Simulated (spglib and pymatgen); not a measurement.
# RbBe2BO3F2: one structure

Data:

```
CELL_PARAMETERS angstrom
      2.23618     1.29106     6.82144
     -2.23618     1.29106     6.82144
      0.00000    -2.58212     6.82144
ATOMIC_POSITIONS crystal
  Rb 0.00000 0.00000 0.00000
  Be 0.19444 0.19444 0.19444
  Be 0.80556 0.80556 0.80556
  B  0.50000 0.50000 0.50000
  O  0.50000 0.19125 0.80875
  O  0.80875 0.50000 0.19125
  O  0.19125 0.80875 0.50000
  F  0.27006 0.27006 0.27006
  F  0.72994 0.72994 0.72994
```

**Question.** What is the symmetry of this crystal? Give space group, standard cell and sites.

**Answer.** Trigonal, point group 32, Pearson symbol hR9; the primitive cell holds 9 atoms. Sites, in one of the equivalent choices of origin:

Space group R32, hexagonal axes (No. 155); a = b = 4.472 Å, c = 20.464 Å, α = β = 90.00°, γ = 120.00°

| atom | site | symmetry | x | y | z |
|---|---|---|---|---|---|
| Rb | 3a | 32 | 0.0000 | 0.0000 | 0.0000 |
| Be | 6c | 3. | 0.0000 | 0.0000 | 0.1944 |
| B | 3b | 32 | 0.0000 | 0.0000 | 0.5000 |
| O | 9e | .2 | 0.3087 | 0.3087 | 0.5000 |
| F | 6c | 3. | 0.0000 | 0.0000 | 0.2701 |

Structure: Materials Project mp-7323, relaxed with DFT. (spglib and pymatgen; tolerance 0.01 Å.)
